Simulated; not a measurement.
Breaking a bond: CH, doublet.

Computed with: CASSCF(5,5)/cc-pVDZ.

The active space was taken from AVAS on the full valence shells. The lowest solution found at each distance is kept, so the active orbitals can change their character along the curve. Natural occupation numbers of the active orbitals:

| R / Å | occupations |
|---|---|
| 0.90 | 1.99 1.93 1.00 0.07 0.01 |
| 0.95 | 1.99 1.93 1.00 0.07 0.01 |
| 1.02 | 1.99 1.93 1.00 0.07 0.02 |
| 1.05 | 1.98 1.93 1.00 0.07 0.02 |
| 1.09 | 1.98 1.93 1.00 0.07 0.02 |
| 1.13 | 1.98 1.93 1.00 0.07 0.02 |
| 1.16 | 1.98 1.93 1.00 0.07 0.03 |
| 1.21 | 1.97 1.93 1.00 0.06 0.03 |
| 1.25 | 1.97 1.93 1.00 0.06 0.04 |
| 1.29 | 1.97 1.93 1.00 0.06 0.04 |
| 1.36 | 1.96 1.93 1.00 0.06 0.05 |
| 1.53 | 1.95 1.90 1.00 0.08 0.06 |
| 1.69 | 1.95 1.86 1.00 0.13 0.06 |
| 1.89 | 1.95 1.78 1.00 0.21 0.05 |
| 2.01 | 1.95 1.72 1.00 0.28 0.05 |
| 2.24 | 1.95 1.58 1.00 0.42 0.05 |
| 2.53 | 1.95 1.40 1.00 0.60 0.05 |
| 2.76 | 1.95 1.28 1.00 0.72 0.05 |
| 3.04 | 1.95 1.19 1.00 0.81 0.05 |
| 3.38 | 1.95 1.11 1.00 0.89 0.05 |
